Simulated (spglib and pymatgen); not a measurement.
EuBe$_{13}$ structure problem

An unreduced description of a crystal follows.

```cif
data_Be26Eu2
_chemical_formula_sum 'Be26 Eu2'
_space_group_name_H-M_alt 'P 1'
_space_group_IT_number 1
_cell_length_a 7.29255
_cell_length_b 7.29256
_cell_length_c 17.86304
_cell_angle_alpha 90.000
_cell_angle_beta 144.736
_cell_angle_gamma 60.000
loop_
_space_group_symop_operation_xyz
  'x, y, z'
loop_
_atom_site_label
_atom_site_type_symbol
_atom_site_fract_x
_atom_site_fract_y
_atom_site_fract_z
_atom_site_occupancy
Be1 Be 0.03010 0.23749 0.16815 1
Be2 Be 0.29898 0.16613 0.59111 1
Be3 Be 0.10146 0.58909 0.81655 1
Be4 Be 0.22762 0.81453 0.87963 1
Be5 Be 0.29898 0.39157 0.09111 1
Be6 Be 0.42514 0.39157 0.59111 1
Be7 Be 0.74986 0.16613 0.81655 1
Be8 Be 0.65058 0.16613 0.09111 1
Be9 Be 0.74986 0.94069 0.31655 1
Be10 Be 0.70538 0.46293 0.94271 1
Be11 Be 0.15626 0.23749 0.66815 1
Be12 Be 0.32690 0.94069 0.81655 1
Be13 Be 0.03010 0.58909 0.66815 1
Be14 Be 0.12834 0.68837 0.94271 1
Be15 Be 0.32690 0.58909 0.31655 1
Be16 Be 0.15626 0.46293 0.16815 1
Be17 Be 0.70538 0.68837 0.44271 1
Be18 Be 0.10146 0.16613 0.31655 1
Be19 Be 0.65058 0.03997 0.59111 1
Be20 Be 0.80466 0.46293 0.66815 1
Be21 Be 0.12834 0.03997 0.44271 1
Be22 Be 0.42514 0.03997 0.09111 1
Be23 Be 0.80466 0.58909 0.16815 1
Be24 Be 0.22762 0.81453 0.37963 1
Be25 Be 0.35378 0.03997 0.94271 1
Be26 Be 0.35378 0.46293 0.44271 1
Eu1 Eu 0.22762 0.81453 0.12963 1
Eu2 Eu 0.22762 0.81453 0.62963 1
```

Problem. Reduce this cell to its standard setting and name the space group.

Solution. Cubic, point group m-3m, Pearson symbol cF112; the primitive cell holds 28 atoms. Sites, in one of the equivalent choices of origin:

Space group Fm-3c (No. 226); a = b = c = 10.3132 Å, α = β = γ = 90.00°

| atom | site | symmetry | x | y | z |
|---|---|---|---|---|---|
| Eu | 8a | 432 | 0.2500 | 0.2500 | 0.2500 |
| Be | 8b | m-3. | 0.0000 | 0.0000 | 0.0000 |
| Be | 96i | m.. | 0.0000 | 0.1758 | 0.1127 |

The structure is the DFT-relaxed one (GGA, GGA+U or r2SCAN) of Materials Project entry mp-1194109. By spglib and pymatgen, symprec 0.01 Å.
